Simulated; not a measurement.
DFT, PBE, plane waves, the program's default PAW files: Ag5(PbO3)2, atoms displaced (from the phase in space group 162, mp-22286) (O6Ag5Pb2), 13 atoms. Basis and mesh were picked for this test and aren't claimed converged.

```json
{
  "cell": "5.96, 5.96, 6.47 Å; 90, 90, 120°",
  "distance_to_the_nearest_atom": "2.07 to 2.29 Å",
  "task": "md",
  "k mesh": "4×4×2",
  "hamiltonian.xc": "pbe",
  "kind_of_files": "paw",
  "scf.occupations.method": "fermi_dirac",
  "scf.occupations.width": "0.05 eV",
  "output.forces": "true",
  "md.timestep": "1 fs",
  "md.n_steps": "12",
  "md.ensemble": "nve",
  "md.temperature": "1000 K",
  "md.initial_velocities": "maxwell_boltzmann",
  "md.seed": "7",
  "binding of workers (--pin)": "off",
  "k-point pools (--kpoint-pools)": "1",
  "memory maximum (--max-ram)": "8GiB",
  "accuracy": "medium (default)",
  "basis.precision": "auto (default)",
  "basis.xc_grid": "2 (default)",
  "scf.mixing.preconditioner": "auto (default)",
  "scf.convergence.dr2_threshold": "1.3e-08 (default)",
  "scf.lower_state_search": "light (default)",
  "k-points after symmetry": "20",
  "bands_at_the_start": "96",
  "electrons": "159",
  "plane waves at Γ": "3897",
  "cutoff (eV)": "420",
  "FFT grid": "40×40×45",
  "symmetry_operations": "1"
}
```

One run each.

All on 4 threads. Base settings, kept where nothing else is said: scf.eigensolver.kind = auto (default), scf.mixing.algorithm = auto (default) (md.density_extrapolation not set). The settings tried:
- the base settings
- md.density_extrapolation = transplant
- md.density_extrapolation = none
- scf.mixing.algorithm = anderson
- scf.eigensolver.kind = davidson
- scf.mixing.algorithm = broyden
- md.density_extrapolation = second_order

Task: Which settings need the fewest SCF iterations (all cycles of the run, searches included), which the most, and do any fail to converge?

Result: Fewest SCF iterations (all cycles of the run, searches included): md.density_extrapolation = second_order (48). Most among those that reach the base run's result: md.density_extrapolation = none (126). All converged. In the base run the program took: scf.mixing.algorithm MSR1, scf.eigensolver.kind band_cg, --slots 4.

| setting | SCF iterations (all cycles of the run, searches included) | applications of H to a band | end |
|---|---|---|---|
| md.density_extrapolation = second_order | 48 | 279970 | converged |
| the base settings | 67 | 300896 | converged |
| scf.eigensolver.kind = davidson | 67 | 429368 | converged |
| scf.mixing.algorithm = broyden | 74 | 333700 | converged |
| scf.mixing.algorithm = anderson | 74 | 334302 | converged |
| md.density_extrapolation = transplant | 80 | 348206 | converged |
| md.density_extrapolation = none | 126 | 485269 | converged |

An iteration's cost differs between solvers, so these counts don't give the time.

Keys are those of the program.
